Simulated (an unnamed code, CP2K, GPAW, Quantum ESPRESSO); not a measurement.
**Code comparison for CuAu3 (P1, 4 atoms in the cell)**

Self-consistent single point.

```xyz
4
Lattice="4.0129 0.0000 0.0000 0.0000 4.0129 0.0000 0.0000 0.0000 4.0129" Properties=species:S:1:pos:R:3 pbc="T T T"
Cu     0.1204     0.0079    -0.0042
Au     1.9024     1.9984    -0.0741
Au    -0.0205     2.0482     2.1309
Au     2.0106    -0.0416     1.9603
```

All programs got the same cell, k-point mesh and kind of occupations (in the unnamed code's words: kpoints.mp_grid.grid = 5 5 5; scf.occupations.method = gaussian; scf.occupations.width = 0.1 eV); potentials, basis and cutoffs are each program's usual ones.

```tsv
code	model	pressure (GPa)	largest force (eV/Å)	cutoff
Quantum ESPRESSO	PBEsol, GBRV 1.5 ultrasoft (PBESOL) pseudopotentials	-2.07	1.444	50 Ry
unnamed code	PBEsol, PAW files made with PBE	-1.70	1.438	default
CP2K	PBEsol, GPW, DZVP-MOLOPT-PBE-GTH basis, GTH-PBE potentials (POTENTIAL_UZH)	-2.10	–	grid 600 Ry
GPAW	PBEsol, GPAW PAW datasets PBEsol (made by gpaw-setup)	0.86	1.595	850 eV
```

Size of the force on each atom (eV/Å): Sizes of forces hide their directions.

```json
[
 {"code": "Quantum ESPRESSO", "Cu1": "0.527", "Au2": "1.444", "Au3": "1.292", "Au4": "0.626"},
 {"code": "unnamed code", "Cu1": "0.521", "Au2": "1.438", "Au3": "1.288", "Au4": "0.626"},
 {"code": "GPAW", "Cu1": "0.583", "Au2": "1.595", "Au3": "1.428", "Au4": "0.691"}
]
```

A dash marks a value that a program does not give, or that is left out as unsure.

The spread over the programs that give each value: pressure within 2.96 GPa; largest force within 0.157 eV/Å.

The starting cell comes from a database of computed structures (which also holds hypothetical and non-ambient phases and stackings), without a prior relaxation at this level. Its atoms were displaced at random from the sites of space group no. 221. On the unnamed code's run: Spin-orbit coupling is off. Spin polarisation is off. In the base run, forces exceed 1 eV/Å.

Question: Why do the programs differ, and what cannot be compared?

Answer: Differences of this kind can come from the potentials, where these differ, and from what each basis and cutoff leave unconverged. The valence holds different numbers of electrons (Quantum ESPRESSO 52, the unnamed code 76, CP2K 68, GPAW 44). The zero of total energies and Fermi levels follows the potentials and each program's conventions, so they are not compared here. CP2K uses small atom-centred bases, whose incompleteness enters pressures, forces and empty levels differently from a plane-wave cutoff. The unnamed code's pressure is given at a fixed set of plane waves, as the other plane-wave codes print theirs; with its correction for the finite basis it is -1.63 GPa. In the pressure, GPAW (by 2.56) lies more than 1 GPa from the median of the plane-wave programs. In the force vectors, GPAW (by 0.151) lies more than 0.08 eV/Å from the median of the plane-wave programs.

Left out of this page: ABINIT (stopped by limits of time or memory); Elk (not drawn, or without a comparable value).

Keys are those of the unnamed code.
